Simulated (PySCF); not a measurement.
Gas-phase reaction: 2 P + O2 → 2 PO

Method: PySCF energies plus ideal-gas RRHO corrections (1 bar). 'Table' is the NASA 1993 thermochemical table (part measured, part estimated). † marks an energy on the PBE0/def2-TZVP geometry and frequencies; other levels use their own. Open shells (unrestricted): P (multiplicity 4), O2 (multiplicity 3), PO (multiplicity 2). Spin-orbit splitting is ignored; it lowers the true energy and changes the entropy of PO. The table's entry may be an old estimate for PO (not checked at source).

```csv
level,"ΔH°(298 K), kJ"
table,-692.0
HF/def2-TZVP†,(withheld)
PBE/def2-SVP,(withheld)
PBE/def2-TZVP†,(withheld)
PBE0/def2-TZVP,-633.3
LDA/def2-TZVP†,-770.7
```

Problem. Fill in the missing entries.

Solution. 
- HF/def2-TZVP†, ΔH°(298 K), kJ: -363.1
- PBE/def2-SVP, ΔH°(298 K), kJ: -597.8
- PBE/def2-TZVP†, ΔH°(298 K), kJ: -675.6
